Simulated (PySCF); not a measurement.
Gas-phase reaction: SiCl₂F₂ + 2 ClF = SiF₄ + 2 Cl₂

Computed with PySCF (xtb for GFN2) and rigid-rotor harmonic-oscillator thermochemistry at 1 bar. † marks an energy on the PBE0/def2-TZVP geometry and frequencies; other levels use their own. MP2 and CCSD(T) freeze the core. 6-31G* has spherical d functions here. All species are closed-shell singlets. B3LYP is the form with VWN-RPA correlation. MP2 isn't extrapolated to the basis-set limit. CCSD(T) isn't extrapolated to the basis-set limit.

```tsv
level	ΔH°(298 K), kJ
B3LYP/6-31G*	-333
B3LYP/def2-TZVP†	-356
CCSD(T)/def2-SVP†	-322
GFN2-xTB	[?]
HF/6-31G*	-354
M06-2X/def2-TZVP†	-371
MP2/def2-SVP†	[?]
PBE/def2-SVP	[?]
PBE0/def2-SVP†	-311
PBE0/def2-TZVP	[?]
ωB97X-V/def2-TZVP†	-339
```

Problem. What belongs in the gaps?

Solution. 
- GFN2-xTB, ΔH°(298 K), kJ: -335
- MP2/def2-SVP†, ΔH°(298 K), kJ: -328
- PBE/def2-SVP, ΔH°(298 K), kJ: -302
- PBE0/def2-TZVP, ΔH°(298 K), kJ: -347
